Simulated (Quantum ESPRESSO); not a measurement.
## BeTe (changed cell): field gradients at the nuclei

```xyz
2
Lattice="0.0000 2.8881 2.8031 2.8031 0.0000 2.8031 2.8031 2.8881 0.0000" Properties=species:S:1:pos:R:3 pbc="T T T"
Be     0.0000     0.0000     0.0000
Te     4.2047     4.3321     4.2047
```
The cell was made here from a computed Materials Project entry: strained by +2 % along the cube axis and by -1 % across it, atoms relaxed (PBE without dispersion, pw.x of a modified build of Quantum ESPRESSO, symmetry kept). The parent is BeTe in F-43m; whether this form has been observed was not checked. Stability against distortions was not tested.

Computed: field gradients by the PAW reconstruction of the field gradient on a scalar-relativistic PBE ground state (Quantum ESPRESSO, JTH datasets), 20 Ha, k-mesh 7×7×7 through Γ.

| site | site symmetry | Vzz (a.u.) | η_Q | ∣C_Q∣ (MHz) |
|---|---|---|---|---|
| Be (atom 1) | -4m2 | under 0.02 | – | under 0.25 (⁹Be) |
| Te (atom 2) | -4m2 | 0.191 | 0.00 | – |

Quadrupole moments taken as inputs (sizes, barn, from the tables of PySCF and pymatgen): ⁹Be 0.0529.

Convention: |Vzz| is the largest principal value, η_Q = (Vxx − Vyy)/Vzz, |C_Q| = |eQVzz/h|. Cores are frozen. Te had no test against all-electron runs. Spin–orbit coupling is left out, a limit on Te.
